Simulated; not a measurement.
Someone proposes this structure and relaxes it. Al(Me)2(NH3), ligands placed rigidly round Al1: trigonal planar.

```xyz
13

Al     0.0227     0.0267     0.0023
C      2.0663     0.0267     0.0023
H      2.4788    -0.8909     0.4373
H      2.4638     0.8452     0.6096
H      2.5374     0.1355    -0.9830
C     -0.9981     1.7947     0.0023
H     -2.0777     1.6995     0.1691
H     -0.8773     2.3681    -0.9264
H     -0.6310     2.4503     0.7983
N     -1.0885    -1.8979     0.0023
H     -1.8994    -1.6817    -0.5702
H     -1.4171    -2.2259     0.9039
H     -0.5800    -2.6504    -0.4478
```
Charge 0, spin multiplicity 2.

Question: What does the optimisation end at, by PBE/def2-TZVP, unrestricted as run?

Answer: After 20 energy evaluations the energy has fallen by 25.8 kcal/mol and the intended bonds are there, in a shape that is pyramidal, angles summing to 315°. The end point (Cs): minimum.

Final distances Al1–C2 1.999 Å, Al1–C6 1.999 Å, Al1–N10 2.117 Å; angles at Al1 99, 99, 117°.

At the end point <S²> = 0.75. Bonds are judged by distance (1.2 times the sum of covalent radii, 1.32 for bridging hydrogen, 1.5 where pieces are held stiffly; atoms across a flat four-ring of two O, N, S or halogen bridges, and doubly bridged s-block atoms, are not joined).
